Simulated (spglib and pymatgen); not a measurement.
Simulated powder pattern, Cu Kα, λ = 1.54184 Å (kinematic, ideal powder, no thermal factors, no anomalous dispersion; the 14 strongest lines at most, above 1 %, up to 2θ = 90°):

```csv
2θ (°),I/Imax (%)
29.10,2.3
40.34,25
42.88,28
45.94,100
60.33,14
73.34,14
80.73,17
87.19,2.2
88.88,17
```

Pick the candidate that matches the pattern.
(A) GaSe, P6₃/mmc (No. 194), a = b = 3.7726 Å, c = 16.5256 Å, α = β = 90.00°, γ = 120.00°
(B) Fe3Ge, Pm-3m (No. 221), a = b = c = 3.6605 Å, α = β = γ = 90.00°
(C) GaFe3, Pm-3m (No. 221), a = b = c = 3.6380 Å, α = β = γ = 90.00°
(D) GaFe3, P6₃/mmc (No. 194), a = b = 5.1637 Å, c = 4.2183 Å, α = β = 90.00°, γ = 120.00°

D, GaFe3, P6₃/mmc (No. 194), a = b = 5.1637 Å, c = 4.2183 Å, α = β = 90.00°, γ = 120.00°

Other candidates: GaSe, DFT-relaxed, Materials Project mp-1943; Fe3Ge, DFT-relaxed, Materials Project mp-20344; GaFe3, DFT-relaxed, Materials Project mp-19870.

The structure is the DFT-relaxed one (GGA, GGA+U or r2SCAN) of Materials Project entry mp-1078766. (spglib and pymatgen; tolerance 0.01 Å.)
